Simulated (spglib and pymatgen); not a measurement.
## SrTb2O4 in Pnma

```cif
data_O16Sr4Tb8
_chemical_formula_sum 'Sr4 Tb8 O16'
_space_group_name_H-M_alt 'Pnma'
_space_group_IT_number 62
_space_group_name_Hall '-P 2ac 2n'
_cell_length_a 10.08805
_cell_length_b 3.43159
_cell_length_c 11.96403
_cell_angle_alpha 90.000
_cell_angle_beta 90.000
_cell_angle_gamma 90.000
loop_
_atom_site_label
_atom_site_type_symbol
_atom_site_symmetry_multiplicity
_atom_site_Wyckoff_symbol
_atom_site_fract_x
_atom_site_fract_y
_atom_site_fract_z
_atom_site_occupancy
Sr1 Sr 4 c 0.24830 0.25000 0.64961 1
Tb1 Tb 4 c 0.07623 0.25000 0.38860 1
Tb2 Tb 4 c 0.07909 0.25000 0.88839 1
O1 O 4 c 0.07363 0.25000 0.07803 1
O2 O 4 c 0.01398 0.75000 0.28335 1
O3 O 4 c 0.37266 0.25000 0.01938 1
O4 O 4 c 0.28763 0.25000 0.32309 1
```

### Question
Do the factor-group analysis of the Γ-point phonons.

### Answer
Point group mmm, 28 atoms in the primitive cell, 84 modes. Γ = 14Ag + 7B1g + 14B2g + 7B3g + 7Au + 14B1u + 7B2u + 14B3u. Acoustic: B1u + B2u + B3u. IR active: 13B1u + 6B2u + 13B3u. Raman active: 14Ag + 7B1g + 14B2g + 7B3g. Silent: 7Au. (Labels as in phonopy's character tables, standard setting.)

The structure is the DFT-relaxed one (GGA, GGA+U or r2SCAN) of Materials Project entry mp-18042. By spglib and pymatgen, symprec 0.01 Å.
